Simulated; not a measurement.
Dissociation curve of H3P, SMILES P. The P1–H4 bond (P1 also carries H, H; H4 carries nothing else) is varied alone, starting from the PBE0/def2-TZVP optimised geometry.

Calculation: FIC MRCISD+Q on CASSCF(8,7)/cc-pVTZ, frozen core.

**Question.** Relative to R = 1.42 Å, what are the energies at R = 1.56, 1.92, 2.37, 3.82 Å?

**Answer.** 3.8 kcal/mol at 1.56 Å, 28.8 kcal/mol at 1.92 Å, 58.6 kcal/mol at 2.37 Å, 84.3 kcal/mol at 3.82 Å.
